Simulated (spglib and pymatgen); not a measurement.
An unreduced description of a crystal follows.

```
Sm2SCl4
1.0
   12.68270     7.32032     4.23755
    6.73338     4.72175    -0.88844
   -2.95355     6.13266     1.77989
Cl S Sm
8 2 4
Direct
  0.64060   0.69507   0.47148
  0.01814   0.32299   0.21740
  0.98220   0.74755   0.36666
  0.19448   0.32299   0.86666
  0.80586   0.74755   0.71740
  0.19994   0.69507   0.61258
  0.35974   0.37547   0.11258
  0.80040   0.37547   0.97148
  0.56567   0.40427   0.04203
  0.43467   0.66627   0.54203
  0.60083   0.11979   0.36937
  0.81499   0.11979   0.71469
  0.18535   0.95075   0.86937
  0.39951   0.95075   0.21469
```

### Question
Reduce this cell to its standard setting and name the space group.

### Answer
Monoclinic, point group 2/m, Pearson symbol mS28; the primitive cell holds 14 atoms. Sites, in one of the equivalent choices of origin:

Space group C2/c (No. 15); a = 15.2445 Å, b = 6.4262 Å, c = 7.0357 Å, α = γ = 90.00°, β = 98.03°

```csv
atom,site,symmetry,x,y,z
Sm,8f,1,0.1071,0.2077,0.5773
S,4e,2,0.0000,0.0655,0.2500
Cl,8f,1,0.4118,0.1061,0.0746
Cl,8f,1,0.2203,0.0799,0.3206
```

Coordinates from mp-29880 of the Materials Project (computed, not measured). Worked out with spglib and pymatgen to 0.01 Å.
